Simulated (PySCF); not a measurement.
CH6O2Si2, SMILES O=C([SiH2][SiH3])O. The structure is a stationary point at PBE-D3(BJ)/def2-SVP. One conformer was computed; it need not be the lowest.

Problem. Give the equilibrium geometry at PBE-D3(BJ)/def2-SVP (PySCF confirms it by a frequency run) as a Z-matrix. (Estimate from the structure and the level; the computed values follow.)

Solution. This is not unique; one that fits is 
```
Si
H 1 1.5036
H 1 1.5036 2 108.69
C 1 1.9476 2 106.26 3 113.98
O 4 1.2145 1 124.80 2 -57.44
O 4 1.3614 5 123.02 1 179.98
H 6 0.9873 4 106.26 5 -0.01
Si 1 2.3502 2 112.58 3 -125.41
H 8 1.5040 1 109.41 2 -178.33
H 8 1.5040 9 109.27 1 -119.77
H 8 1.5062 9 108.83 10 -118.71
```
Charge 0, spin multiplicity 1.
